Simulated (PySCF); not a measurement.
Gas-phase reaction: 2 TaCl₄NH₂ + 2 HCl ⇌ 2 TaCl₅ + N₂ + 3 H₂

Method: PySCF energies plus ideal-gas RRHO corrections (1 bar). † marks an energy on the PBE0/def2-TZVP geometry and frequencies; other levels use their own. MP2 freezes the core. All species are closed-shell singlets. Ta: scalar-relativistic def2 core potential, no spin-orbit coupling. TaCl₄NH₂: computed as isolated molecules; such fragments, hydroxides, amides, oligomers or adducts are transient or little studied in the gas. MP2 isn't extrapolated to the basis-set limit; its ΔH°(298 K) is 29.6 kJ in def2-SVP and 48.9 kJ in def2-TZVPP. The harmonic model lacks anharmonicity and excited electronic states, which grow with temperature; levels with a mode under 35 cm⁻¹ are left out. Soft modes under 120 cm⁻¹ make the harmonic entropy rough for TaCl₄NH₂, TaCl₅.

| level | ΔE electronic, kJ | ΔH°(298 K), kJ | ΔS°(298 K), J/K | ΔG°(1400 K), kJ |
|---|---|---|---|---|
| BLYP/def2-TZVP† | 68 | 13 | 199 | -283 |
| HF/def2-TZVP† | 104 | 48 | 199 | -247 |
| M06-2X/def2-TZVP† | 124 | 68 | 199 | -227 |
| MP2/def2-TZVPP† | 105 | 49 | 199 | -246 |
| PBE/def2-SVP | 115 | 63 | 196 | -226 |
| PBE0/def2-SVP† | 158 | 102 | 199 | -193 |
| LDA/def2-TZVP† | 214 | 158 | 199 | -137 |
| ωB97X-V/def2-TZVP† | 131 | 75 | 199 | -220 |
ΔH° is lowest at BLYP/def2-TZVP† and highest at LDA/def2-TZVP†. No reference value is set beside these.
